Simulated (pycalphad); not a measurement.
All values are pycalphad results on the COST 507 light-alloy database (1999) (1 atm), not direct measurements. These are 1990s assessments: newer ones move some temperatures and phases. Amounts are mole fractions of atoms. Kinetics are ignored, which matters at the lower temperatures.

Give the equilibrium state of Mg-1.269Cu-6.475Zn (wt.%) at 97 °C.


```
T = 370.00 K, P = 101325 Pa, N = 1 mol of atoms
G = -13036 J/mol, H = 1216 J/mol, S = 38.52 J/(mol K)  (SER reference)
chemical potentials (J/mol): Mg -12300, Cu -53109, Zn -33190
phase             fraction      x(Mg)      x(Cu)      x(Zn)
HCP_A3              0.9560     0.9971   1.48e-09     0.0029
LAVES_C36           0.0323     0.3334     0.1349     0.5317
MGZN                0.0117     0.4800     0.0630     0.4570
```

Give the equilibrium state of Mg-1.269Cu-6.475Zn (wt.%) at 517 °C.

HCP_A3, fraction 0.859, with 0.02 Cu, 2.6 Zn wt.%; LIQUID, fraction 0.141, with 7.4 Cu, 25.4 Zn wt.%.

Database names, with the compositions (at.%) that they take in these runs: LAVES_C36: Zn 50-53 Mg 33 Cu 13-17; MGZN: Mg 48 Zn 46 Cu 6. HCP_A3 is hcp.
